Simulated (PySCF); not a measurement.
Au(CNMe) (C₂H₃AuN), SMILES C[N+]#[C-]->[Au+], charge +1, multiplicity 1.

Geometry optimised at PBE-D3(BJ)/def2-SVP. The multiplicity is an assumed one; other spin states were not compared. The isomer is the one that the SMILES or the coordinates give; other isomers of the formula were not compared. The def2 effective core potentials stand for the cores of Au; spin–orbit coupling is left out.

Calculation: PySCF with PBE-D3(BJ)/def2-SVP.

Frequencies are harmonic and unscaled.

Modes within 1.5 cm⁻¹ of each other (mostly degenerate sets) share a row, with their intensities summed.

```json
[
 {"mode": "1–2", "ν (cm⁻¹)": "152", "IR (km/mol)": "17.0", "Raman (Å⁴/amu)": "1.1", "depolarisation": "0.75", "moving atoms (share of kinetic energy)": "C 61 %, N 21 %, H 17 %"},
 {"mode": "3", "ν (cm⁻¹)": "358", "IR (km/mol)": "10.0", "Raman (Å⁴/amu)": "0.2", "depolarisation": "0.66", "moving atoms (share of kinetic energy)": "C 50 %, N 25 %, Au 17 %, H 8 %"},
 {"mode": "4–5", "ν (cm⁻¹)": "377", "IR (km/mol)": "0.1", "Raman (Å⁴/amu)": "2.7", "depolarisation": "0.75", "moving atoms (share of kinetic energy)": "C 47 %, N 44 %, H 9 %"},
 {"mode": "6", "ν (cm⁻¹)": "1006", "IR (km/mol)": "1.1", "Raman (Å⁴/amu)": "1.3", "depolarisation": "0.56", "moving atoms (share of kinetic energy)": "C 72 %, N 20 %"},
 {"mode": "7–8", "ν (cm⁻¹)": "1073", "IR (km/mol)": "3.7", "Raman (Å⁴/amu)": "0.4", "depolarisation": "0.75", "moving atoms (share of kinetic energy)": "H 72 %, C 21 %"},
 {"mode": "9", "ν (cm⁻¹)": "1362", "IR (km/mol)": "0.0", "Raman (Å⁴/amu)": "56.1", "depolarisation": "0.45", "moving atoms (share of kinetic energy)": "H 85 %, C 15 %"},
 {"mode": "10–11", "ν (cm⁻¹)": "1384", "IR (km/mol)": "49.3", "Raman (Å⁴/amu)": "36.7", "depolarisation": "0.75", "moving atoms (share of kinetic energy)": "H 98 %"},
 {"mode": "12", "ν (cm⁻¹)": "2331", "IR (km/mol)": "86.6", "Raman (Å⁴/amu)": "370.9", "depolarisation": "0.32", "moving atoms (share of kinetic energy)": "C 50 %, N 49 %"},
 {"mode": "13", "ν (cm⁻¹)": "2984", "IR (km/mol)": "16.8", "Raman (Å⁴/amu)": "311.8", "depolarisation": "0.06", "moving atoms (share of kinetic energy)": "H 98 %"},
 {"mode": "14–15", "ν (cm⁻¹)": "3095", "IR (km/mol)": "24.1", "Raman (Å⁴/amu)": "192.3", "depolarisation": "0.75", "moving atoms (share of kinetic energy)": "H 90 %, C 10 %"}
]
```
